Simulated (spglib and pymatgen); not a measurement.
CaIn structure problem

```yaml
crystal:
  lattice:
    - [-3.67417, 3.67417, 4.21314]
    - [3.67417, -3.67417, 4.21314]
    - [3.67417, 3.67417, -4.21314]
  atoms:
    - { symbol: Ca, position: [0.75000, 0.25000, 0.50000] }
    - { symbol: Ca, position: [0.25000, 0.75000, 0.50000] }
    - { symbol: Ca, position: [0.70680, 0.70680, 0.00000] }
    - { symbol: Ca, position: [0.29320, 0.29320, 0.00000] }
    - { symbol: In, position: [0.78323, 0.78323, 0.56646] }
    - { symbol: In, position: [0.21677, 0.21677, 0.43354] }
    - { symbol: In, position: [0.78323, 0.21677, 0.00000] }
    - { symbol: In, position: [0.21677, 0.78323, 0.00000] }
```

Question: Convert this structure to an XYZ file.

Answer: 
```xyz
8
Lattice="-3.6742 3.6742 4.2131 3.6742 -3.6742 4.2131 3.6742 3.6742 -4.2131" Properties=species:S:1:pos:R:3 pbc="T T T"
Ca     0.0000     3.6742     2.1066
Ca     3.6742     0.0000     2.1066
Ca     0.0000     0.0000     5.9557
Ca     0.0000     0.0000     2.4706
In     2.0813     2.0813     4.2131
In     1.5929     1.5929     0.0000
In     1.5929     5.7554     0.0000
In     5.7554     1.5929     0.0000
```

Coordinates from mp-21187 of the Materials Project (computed, not measured). Analysis: spglib and pymatgen, 0.01 Å.
